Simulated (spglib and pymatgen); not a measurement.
La3Nd in I4/mmm

```cif
data_La6Nd2
_chemical_formula_sum 'La6 Nd2'
_space_group_name_H-M_alt 'I4/mmm'
_space_group_IT_number 139
_space_group_name_Hall '-I 4 2'
_cell_length_a 5.29711
_cell_length_b 5.29711
_cell_length_c 10.49814
_cell_angle_alpha 90.000
_cell_angle_beta 90.000
_cell_angle_gamma 90.000
loop_
_atom_site_label
_atom_site_type_symbol
_atom_site_symmetry_multiplicity
_atom_site_Wyckoff_symbol
_atom_site_fract_x
_atom_site_fract_y
_atom_site_fract_z
_atom_site_occupancy
La1 La 4 d 0.00000 0.50000 0.25000 1
La2 La 2 b 0.00000 0.00000 0.50000 1
Nd1 Nd 2 a 0.00000 0.00000 0.00000 1
```

**Question.** Describe the stacking of atomic layers parallel to (100) and the surface mesh of an ideal cut.

**Answer.** Surface mesh 5.297 Å × 10.498 Å, angle 90.0°, area 55.61 Å². The stacking repeats (up to a lateral shift) every 2.649 Å. Layers (atoms within 0.1 Å grouped), per mesh:

```json
[
 {"layer": "1", "height (Å)": "0.00", "atoms": "La3 Nd", "gap to next (Å)": "2.65"}
]
```

Coordinates from mp-1185150 of the Materials Project (computed, not measured). Analysis: spglib and pymatgen, 0.01 Å.
